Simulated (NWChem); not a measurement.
A series in which one site is exchanged, each optimised at PBE0/def2-SVP with NWChem, gas phase unless a solvent is named. This build's default masses of Se (78.918 u) and Br (79.917 u) are each other's, which moves their modes by up to 0.6 %.

A: C=CBr (C₂H₃Br; site = H)
B: BrC(=C)F (C2H2BrF; site = F)
C: C=C(Br)Br (C2H2Br2; site = Br)
D: C(=C)(Br)Cl (C₂H₂BrCl; site = Cl)

Values for A:

dipole (D), PBE0/def2-SVP: 1.34
static polarisability, PBE/def2-SVPD (bohr³): 49.3
SMD solvation free energy in n-hexane, PBE0/def2-SVP (kcal/mol): -2.9

**Question.** How do these values change for the other members?

**Answer.** 
| change from A | B | C | D |
|---|---|---|---|
| dipole (D), PBE0/def2-SVP | -0.17 | -0.15 | -0.13 |
| static polarisability, PBE/def2-SVPD (bohr³) | +0.3 | +21.7 | +13.9 |
| SMD solvation free energy in n-hexane, PBE0/def2-SVP (kcal/mol) | +0.6 | -1.3 | -0.5 |
